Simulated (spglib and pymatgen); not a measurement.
# CeB₂Ru₂Rh: one structure

An unreduced description of a crystal follows.

```cif
data_B2CeRhRu2
_chemical_formula_sum 'B2 Ce1 Rh1 Ru2'
_space_group_name_H-M_alt 'P 1'
_space_group_IT_number 1
_cell_length_a 3.00428
_cell_length_b 5.51419
_cell_length_c 6.37283
_cell_angle_alpha 63.292
_cell_angle_beta 61.874
_cell_angle_gamma 90.000
loop_
_space_group_symop_operation_xyz
  'x, y, z'
loop_
_atom_site_label
_atom_site_type_symbol
_atom_site_fract_x
_atom_site_fract_y
_atom_site_fract_z
_atom_site_occupancy
B1 B 0.16062 0.84528 0.24614 1
B2 B 0.81720 0.15844 0.58956 1
Ce1 Ce 0.48891 0.50186 0.91785 1
Rh1 Rh 0.48891 0.50186 0.41785 1
Ru1 Ru 0.48891 0.00186 0.41785 1
Ru2 Ru 0.98891 0.00186 0.91785 1
```

Q: What is the symmetry of this crystal? Give space group, standard cell and sites.

A: Orthorhombic, point group mmm, Pearson symbol oS12; the primitive cell holds 6 atoms. Sites, in one of the equivalent choices of origin:

Space group Cmmm (No. 65); a = 5.6203 Å, b = 9.4888 Å, c = 3.0043 Å, α = 90.00°, β = 90.00°, γ = 90.00°

| atom | site | symmetry | x | y | z |
|---|---|---|---|---|---|
| Ce | 2a | mmm | 0.0000 | 0.0000 | 0.0000 |
| B | 4i | m2m | 0.0000 | 0.3283 | 0.0000 |
| Ru | 4f | ..2/m | 0.2500 | 0.2500 | 0.5000 |
| Rh | 2c | mmm | 0.0000 | 0.5000 | 0.5000 |

Coordinates from mp-1226655 of the Materials Project (computed, not measured). By spglib and pymatgen, symprec 0.01 Å.
